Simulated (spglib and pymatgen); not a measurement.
The cell below is in an arbitrary setting: basis, origin, orientation and order of atoms are not standard.

```cif
data_B4Co4Re4
_chemical_formula_sum 'B4 Co4 Re4'
_space_group_name_H-M_alt 'P 1'
_space_group_IT_number 1
_cell_length_a 7.29281
_cell_length_b 8.60283
_cell_length_c 9.21104
_cell_angle_alpha 97.755
_cell_angle_beta 37.651
_cell_angle_gamma 132.456
loop_
_space_group_symop_operation_xyz
  'x, y, z'
loop_
_atom_site_label
_atom_site_type_symbol
_atom_site_fract_x
_atom_site_fract_y
_atom_site_fract_z
_atom_site_occupancy
B1 B 0.88297 0.75204 0.79395 1
B2 B 0.34617 0.75204 0.83075 1
B3 B 0.13229 0.50136 0.54463 1
B4 B 0.59549 0.50136 0.58143 1
Co1 Co 0.32904 0.82104 0.34788 1
Co2 Co 0.14942 0.43236 0.02750 1
Co3 Co 0.03810 0.82104 0.13882 1
Co4 Co 0.44036 0.43236 0.23656 1
Re1 Re 0.59631 0.20489 0.08061 1
Re2 Re 0.88215 0.04851 0.29477 1
Re3 Re 0.93993 0.04851 0.73699 1
Re4 Re 0.53853 0.20489 0.63839 1
```

**Question.** Reduce this cell to its standard setting and name the space group.

**Answer.** Orthorhombic, point group mmm, Pearson symbol oP12; the primitive cell holds 12 atoms. Sites, in one of the equivalent choices of origin:

Space group Pnma (No. 62); a = 5.6266 Å, b = 3.2916 Å, c = 6.5077 Å, α = β = γ = 90.00°

| atom | site | symmetry | x | y | z |
|---|---|---|---|---|---|
| Co | 4c | .m. | 0.1455 | 0.2500 | 0.5557 |
| Re | 4c | .m. | 0.0289 | 0.2500 | 0.1718 |
| B | 4c | .m. | 0.2316 | 0.7500 | 0.3753 |

The structure is the DFT-relaxed one (GGA, GGA+U or r2SCAN) of Materials Project entry mp-21464. Analysis: spglib and pymatgen, 0.01 Å.
